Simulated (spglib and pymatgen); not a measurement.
Space group I-42d (No. 122); a = b = 8.568 Å, c = 8.530 Å, α = β = γ = 90.00°

```
atom  site  symmetry       x       y       z
----  ----  --------  ------  ------  ------
Sm      8d       .2.  0.1268  0.2500  0.1250
Eu      4b      -4..  0.0000  0.0000  0.5000
S      16e         1  0.1746  0.5742  0.0580
```

The cell is strained by +3 % along [110]; perpendicular directions and fractional coordinates are kept.

Q: Which space group has the crystal after this change?

A: Orthorhombic, point group mm2 (order 4, from 8), Pearson symbol oF56. Sites in one of the equivalent settings:

Space group Fdd2 (No. 43); a = 12.1165 Å, b = 12.4800 Å, c = 8.5303 Å, α = 90.00°, β = 90.00°, γ = 90.00°

```tsv
atom	site	symmetry	x	y	z
Sm	16b	1	0.0616	0.1884	0.3750
Eu	8a	..2	0.2500	0.2500	0.0000
S	16b	1	0.0502	0.1244	0.0580
S	16b	1	0.1256	0.1998	0.6920
```

The structure is the DFT-relaxed one (GGA, GGA+U or r2SCAN) of Materials Project entry mp-675037. (spglib and pymatgen; tolerance 0.01 Å.)
